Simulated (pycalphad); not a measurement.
An equivalent pycalphad script:

```python
from pycalphad import Database, equilibrium, calculate, variables as v
import numpy as np
db = Database('COST507.tdb')
comps = ['SN', 'ZN', 'VA']
phases = ['BCT_A5', 'HCP_ZN', 'LIQUID']
eq = equilibrium(db, comps, phases, {v.X('ZN'): 0.398, v.T: np.arange(900, 299, -20), v.P: 101325, v.N: 1}, output=['HM', 'SM'])
```

CALPHAD calculation (pycalphad, COST 507 light-alloy database (1999)), 1 atm. These are 1990s assessments: newer ones move some temperatures and phases. Phase fractions are per mole of atoms.

Results at three of the temperatures:

```
T = 720.00 K, P = 101325 Pa, N = 1 mol of atoms
G = -44612 J/mol, H = 21958 J/mol, S = 92.46 J/(mol K)  (SER reference)
chemical potentials (J/mol): Sn -48446, Zn -38814
phase             fraction      x(Sn)      x(Zn)
LIQUID              1.0000     0.6020     0.3980
```

```
T = 620.00 K, P = 101325 Pa, N = 1 mol of atoms
G = -35566 J/mol, H = 19227 J/mol, S = 88.38 J/(mol K)  (SER reference)
chemical potentials (J/mol): Sn -39127, Zn -30181
phase             fraction      x(Sn)      x(Zn)
LIQUID              1.0000     0.6020     0.3980
```

```
T = 400.00 K, P = 101325 Pa, N = 1 mol of atoms
G = -19380 J/mol, H = 2779 J/mol, S = 55.40 J/(mol K)  (SER reference)
chemical potentials (J/mol): Sn -20916, Zn -17055
phase             fraction      x(Sn)      x(Zn)
BCT_A5              0.6042     0.9962     0.0038
HCP_ZN              0.3958   8.61e-05     0.9999
```

Changes of the phase set, refined by bisection:

```csv
T (K),phases above,phases below
581.3,liquid,hcp (Zn) + liquid
471.7,hcp (Zn) + liquid,bct (Sn) + hcp (Zn)
```

HCP_ZN is hcp (Zn); BCT_A5 is bct (Sn).
